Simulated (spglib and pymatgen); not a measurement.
# Ga$_{3}$Ni$_{5}$Sn$_{2}$: one structure

Space group Cmcm (No. 63); a = 4.1055 Å, b = 12.3987 Å, c = 11.5464 Å, α = β = γ = 90.00°

```json
[
 {"atom": "Ga", "site": "8f", "symmetry": "m..", "x": "0.0000", "y": "0.1685", "z": "0.5264"},
 {"atom": "Ga", "site": "4b", "symmetry": "2/m..", "x": "0.0000", "y": "0.5000", "z": "0.0000"},
 {"atom": "Ni", "site": "8f", "symmetry": "m..", "x": "0.0000", "y": "0.6592", "z": "0.1225"},
 {"atom": "Ni", "site": "8f", "symmetry": "m..", "x": "0.0000", "y": "0.0199", "z": "0.1196"},
 {"atom": "Ni", "site": "4c", "symmetry": "m2m", "x": "0.0000", "y": "0.1611", "z": "0.7500"},
 {"atom": "Sn", "site": "4c", "symmetry": "m2m", "x": "0.0000", "y": "0.2077", "z": "0.2500"},
 {"atom": "Sn", "site": "4c", "symmetry": "m2m", "x": "0.0000", "y": "0.4679", "z": "0.2500"}
]
```

**Question.** Which reflections appear in the electron diffraction pattern down [1 -1 0]?

**Answer.** one of each Friedel pair, out to 0.58 1/Å (kinematic intensities, thin crystal, no double diffraction; above 0.5 % of the strongest):

```
hkl     g (1/Å)  d (Å)  I (%)
------  -------  -----  -----
002       0.173  5.773    7.6
112       0.310  3.230    1.9
1 1 -2    0.310  3.230    1.9
004       0.346  2.887     32
113       0.365  2.739     29
1 1 -3    0.365  2.739     29
114       0.431  2.320    8.0
1 1 -4    0.431  2.320    8.0
115       0.503  1.987    1.0
1 1 -5    0.503  1.987    1.0
220       0.513  1.949    1.0
006       0.520  1.924     14
221       0.520  1.922    0.7
2 2 -1    0.520  1.922    0.7
223       0.575  1.739    3.9
2 2 -3    0.575  1.739    3.9
```

Coordinates from mp-1106177 of the Materials Project (computed, not measured). Analysis: spglib and pymatgen, 0.01 Å.
